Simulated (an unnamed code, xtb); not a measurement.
PBE against B3LYP (VWN5) for Al(Me)3(NH3), multiplicity 1. Each level is taken at its own relaxed geometries (xtb for GFN2-xTB; the unnamed code for the rest; where no basis is named, def2-TZVP; DFT functionals carry a dispersion term only where D3 is named).

The structure compared is the lowest at B3LYP (VWN5) among those that both levels reach and that pass the checks made (modes over 15 cm⁻¹, clear bonding, no singlet with degenerate open orbitals and, where defined, T1 under 0.022 for singlets or 0.03 for open shells and <S²> within 0.1 of the pure value). Its geometry at PBE:

```xyz
17

Al    -0.2191     0.0020     0.1648
C      0.1099    -1.6766     1.1893
H      1.0529    -1.6588     1.7622
H      0.1319    -2.5777     0.5525
H     -0.6912    -1.8467     1.9284
C     -1.6716    -0.0349    -1.2006
H     -2.6630    -0.0310    -0.7167
H     -1.6478    -0.9363    -1.8368
H     -1.6587     0.8398    -1.8733
C      0.0894     1.7256     1.1187
H      1.0318     1.7426     1.6927
H     -0.7146     1.9171     1.8494
H      0.1019     2.5995     0.4450
N      1.4639    -0.0140    -1.1010
H      1.4810    -0.8533    -1.6870
H      2.3347     0.0047    -0.5629
H      1.4686     0.7980    -1.7244
```
Charge 0, spin multiplicity 1.

| quantity | GFN2-xTB | PBE | B3LYP (VWN5) |
|---|---|---|---|
| mean C–Al bond (Å) | 2.005 | 1.994 | [?] |
| mean C–H bond (Å) | 1.095 | 1.103 | [?] |
| mean N–Al bond (Å) | 2.111 | 2.106 | [?] |
| mean N–H bond (Å) | 1.014 | 1.024 | [?] |
| highest mode (cm⁻¹) | 3427 | 3488 | [?] |
| harmonic zero-point energy (kcal/mol) | 86.81 | 88.32 | [?] |

**Question.** Estimate the withheld B3LYP (VWN5) values from the levels shown.

**Answer.** 
- mean C–Al bond (Å), B3LYP (VWN5): 1.989
- mean C–H bond (Å), B3LYP (VWN5): 1.096
- mean N–Al bond (Å), B3LYP (VWN5): 2.103
- mean N–H bond (Å), B3LYP (VWN5): 1.016
- highest mode (cm⁻¹), B3LYP (VWN5): 3554
- harmonic zero-point energy (kcal/mol), B3LYP (VWN5): 90.46

PBE − B3LYP (VWN5): mean C–Al bond (Å) +0.005; mean C–H bond (Å) +0.007; mean N–Al bond (Å) +0.003; mean N–H bond (Å) +0.007; highest mode (cm⁻¹) -66; harmonic zero-point energy (kcal/mol) -2.14.

The ab initio and DFT runs are restricted. Only some starts were tried; other isomers or loose complexes may lie lower. Modes are matched by rank, not by symmetry. 

B3LYP (VWN5) is itself an approximate functional, so these are differences between two approximations. Differences are taken before rounding.
Bonds are judged by distance (1.2 times the sum of covalent radii, 1.32 for bridging hydrogen, 1.5 where pieces are held stiffly; atoms across a flat four-ring of two O, N, S or halogen bridges, and doubly bridged s-block atoms, are not joined).
